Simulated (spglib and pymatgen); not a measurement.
# Li₃Cd: a form to analyse

Space group I4/mmm (No. 139); a = b = 4.2779 Å, c = 7.9228 Å, α = β = γ = 90.00°

| atom | site | symmetry | x | y | z |
|---|---|---|---|---|---|
| Li | 4d | -4m2 | 0.0000 | 0.5000 | 0.2500 |
| Li | 2b | 4/mmm | 0.0000 | 0.0000 | 0.5000 |
| Cd | 2a | 4/mmm | 0.0000 | 0.0000 | 0.0000 |

List the spots of the zero-order Laue zone for the beam along [010].

one of each Friedel pair, out to 0.76 1/Å (kinematic intensities, thin crystal, no double diffraction; above 0.5 % of the strongest):

| hkl | g (1/Å) | d (Å) | I (%) |
|---|---|---|---|
| 002 | 0.252 | 3.961 | 71 |
| 101 | 0.266 | 3.764 | 69 |
| 1 0 -1 | 0.266 | 3.764 | 69 |
| 103 | 0.445 | 2.247 | 44 |
| 1 0 -3 | 0.445 | 2.247 | 44 |
| 200 | 0.468 | 2.139 | 100 |
| 004 | 0.505 | 1.981 | 86 |
| 202 | 0.531 | 1.882 | 35 |
| 2 0 -2 | 0.531 | 1.882 | 35 |
| 105 | 0.673 | 1.486 | 23 |
| 1 0 -5 | 0.673 | 1.486 | 23 |
| 204 | 0.688 | 1.453 | 44 |
| 2 0 -4 | 0.688 | 1.453 | 44 |
| 301 | 0.713 | 1.403 | 21 |
| 3 0 -1 | 0.713 | 1.403 | 21 |
| 006 | 0.757 | 1.320 | 18 |

Structure: Materials Project mp-975904, relaxed with DFT. By spglib and pymatgen, symprec 0.01 Å.
